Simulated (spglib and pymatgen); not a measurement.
Space group P4/mbm (No. 127); a = b = 7.6930 Å, c = 3.5989 Å, α = β = γ = 90.00°

```csv
atom,site,symmetry,x,y,z
Er,4h,m.2m,0.3275,0.1725,0.5000
In,2a,4/m..,0.0000,0.0000,0.0000
Pd,4g,m.2m,0.1283,0.3717,0.0000
```

**Question.** Expand the sites to the full conventional cell.

**Answer.** 10 atoms, in fractional coordinates:

```tsv
atom	x	y	z
Er	0.1725	0.6725	0.5000
Er	0.3275	0.1725	0.5000
Er	0.6725	0.8275	0.5000
Er	0.8275	0.3275	0.5000
In	0.0000	0.0000	0.0000
In	0.5000	0.5000	0.0000
Pd	0.1283	0.3717	0.0000
Pd	0.3717	0.8717	0.0000
Pd	0.6283	0.1283	0.0000
Pd	0.8717	0.6283	0.0000
```

The structure is the DFT-relaxed one (GGA, GGA+U or r2SCAN) of Materials Project entry mp-12689. (spglib and pymatgen; tolerance 0.01 Å.)
